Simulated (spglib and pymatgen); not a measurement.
Ho₂SnAu₂: tetragonal, a = 7.9231 Å, b = 7.9231 Å, c = 7.4863 Å, α = 90.00°, β = 90.00°, γ = 90.00°.

Question: Give the spacings of the planes (3 1 -2) and (2 1 -1) and the angle between them.

Answer: d(3 1 -2) = 2.082 Å, d(2 1 -1) = 3.203 Å, angle between normals 11.0°; both lie in the zone [1 -1 1].

Question: Give the spacings of the planes (313) and (2 2 -1) and the angle between them.

Answer: d(313) = 1.768 Å, d(2 2 -1) = 2.624 Å, angle between normals 69.9°; both lie in the zone [-7 9 4].

Question: Compute d for (3 0 -1) and (3 -2 2) and their interplanar angle.

Answer: d(3 0 -1) = 2.491 Å, d(3 -2 2) = 1.895 Å, angle between normals 59.5°; both lie in the zone [-2 -9 -6].

Structure: Materials Project mp-1188895, relaxed with DFT. Analysis: spglib and pymatgen, 0.01 Å.
